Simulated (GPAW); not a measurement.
# Identify the compound from its spectrum

Method: GPAW, LDA, RPA, without spin-orbit coupling, line width 0.15 eV (Lorentzian); metals get a typed carrier damping. The response is along the first axis of the cell.

E (eV), Im ε and a bar:
```
     0.00       0.00 
     0.50       0.03 
     1.00       0.06 
     1.50       0.14 #
     2.00       0.82 ###
     2.50       0.94 ####
     3.00       1.09 ####
     3.50       1.51 ######
     4.00       2.14 #########
     4.50       1.84 #######
     5.00       3.56 ##############
     5.50       4.66 ###################
     6.00       5.90 ########################
     6.50       7.42 ##############################
     7.00       6.44 ##########################
     7.50       6.45 ##########################
     8.00       6.78 ###########################
     8.50       5.71 #######################
     9.00       5.26 #####################
     9.50       4.66 ###################
    10.00       4.02 ################
    10.50       3.84 ################
    11.00       4.27 #################
    11.50       5.25 #####################
    12.00       4.69 ###################
```

Q: To which candidate does it belong?
A. GaN (P6_3mc)
B. BN (P6_3/mmc)
C. GaP (F-43m)

A: A. GaN (P6_3mc): ε∞ = 5.67 along the first axis, strongest peak along the first axis at 6.36 eV. The others: GaP (F-43m), ε∞ = 10.43 along the first axis, strongest peak along the first axis at 4.35 eV; BN (P6_3/mmc), ε∞ = 4.78 along the first axis, strongest peak along the first axis at 5.74 eV.

Wall times in the study that this comes from, which may hold more runs than are used here (GPAW, LDA, cutoff 500 eV), all on 1 thread of Arm Neoverse V2, shared host:

| run | formula | atoms | k-mesh | local-field cutoff | runs | wall time |
| --- | --- | --- | --- | --- | --- | --- |
| SCF | GaN | 4 | 9×9×5 | – | 1 | 13 s |
| states at fixed density | GaN | 4 | 12×12×6 | – | 1 | 1.7 min |
| dielectric function | GaN | 4 | 12×12×6 | 50 eV | 1 | 13 s |
| SCF | GaP | 2 | 7×7×7 | – | 6 | 2.5 to 5.9 s each |
| states at fixed density | GaP | 2 | 11×11×11 | – | 6 | 17 to 59 s each |
| dielectric function | GaP | 2 | 11×11×11 | 50 eV | 1 | 3 s |
| SCF | BN | 4 | 12×12×4 | – | 1 | 13 s |
| states at fixed density | BN | 4 | 15×15×5 | – | 1 | 96 s |
| dielectric function | BN | 4 | 15×15×5 | 50 eV | 1 | 10 s |

Each time is that of one step. Some steps read the files of earlier runs, which need not all be listed here.

[Logs are printed without paths, hosts, clocks, repeated set-up lines and the standing remarks that a program may print on its own settings, such as how far it seeks lower states.]
